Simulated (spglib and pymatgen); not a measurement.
```
CELL_PARAMETERS angstrom
      4.90201     2.83018     3.79347
     -4.90201     2.83018     3.79347
      0.00000    -5.66036     3.79347
ATOMIC_POSITIONS crystal
  Ag 0.00000 0.00000 0.00000
  Mo 0.58615 0.44975 0.76947
  Mo 0.41385 0.55025 0.23053
  Mo 0.76947 0.58615 0.44975
  Mo 0.23053 0.41385 0.55025
  Mo 0.44975 0.76947 0.58615
  Mo 0.55025 0.23053 0.41385
  Se 0.77783 0.77783 0.77783
  Se 0.22217 0.22217 0.22217
  Se 0.61753 0.87255 0.26342
  Se 0.38247 0.12745 0.73658
  Se 0.26342 0.61753 0.87255
  Se 0.73658 0.38247 0.12745
  Se 0.87255 0.26342 0.61753
  Se 0.12745 0.73658 0.38247
```

Q: Compute the reciprocal basis b1, b2, b3 (a_i·b_j = 2π δ_ij).

A: rows in 1/Å:
```
 0.6409   0.3700   0.5521
-0.6409   0.3700   0.5521
 0.0000  -0.7400   0.5521
```

Zone volume 0.7855 Å⁻³.

Q: How many irreducible k-points remain of a Γ-centred 4×4×4 mesh, with time reversal?

A: 14 of 64.

Q: Give a standard band path and its points in this reciprocal basis.

A: One answer among several that fit: the path of Hinuma et al. (seekpath, lattice type hR2): Γ–L, L–T, T–P_0, P_2–Γ, Γ–F.

| point | k1 | k2 | k3 |
|---|---|---|---|
| Γ | 0.0000 | 0.0000 | 0.0000 |
| L | 0.5000 | 0.0000 | 0.0000 |
| T | 0.5000 | -0.5000 | 0.5000 |
| P_0 | 0.4661 | -0.5339 | 0.4661 |
| P_2 | 0.4661 | 0.4661 | 0.4661 |
| F | 0.5000 | -0.5000 | 0.0000 |

The structure is the DFT-relaxed one (GGA, GGA+U or r2SCAN) of Materials Project entry mp-1103642. Analysis: spglib and pymatgen, 0.01 Å.
